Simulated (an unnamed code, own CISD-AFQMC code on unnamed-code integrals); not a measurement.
BF2, SMILES `F[B-]F` (excited triplet) (charge -1, multiplicity 3). This triplet is an excited state, 2.03 eV above the relaxed singlet at the level frozen-core CCSD(T)/aug-cc-pVTZ // B3LYP-D3(BJ)/def2-TZVPD (unnamed code).

Cartesian coordinates (Å):
SMILES: [B-](F)F
```xyz
3

F     -1.1888    -0.2473     0.0000
B     -0.0003     0.4930     0.0000
F      1.1892    -0.2456     0.0000
```
Charge -1, spin multiplicity 3.

Frozen-core correlation energies in aug-cc-pVDZ at a geometry from B3LYP-D3(BJ)/def2-TZVPD, on an HF energy of -223.58853 Ha (<S^2> = 2.00). Wave-function levels are from the unnamed code, the walk from an own CISD-AFQMC code on the unnamed code integrals (time step 0.005/Ha, trial state from CCSD amplitudes, largest double 0.06).

```csv
level,correlation energy (mHa)
MP2,-478.9
CCSD,-485.4
CCSD(T),-498.1
```

Question: What correlation energy does phaseless AFQMC give, and where does it lie among these levels?

Answer: -499.5 ± 0.3 mHa (one standard error). AFQMC minus each level: MP2 -20.6 mHa, CCSD -14.1 mHa, CCSD(T) -1.4 mHa.
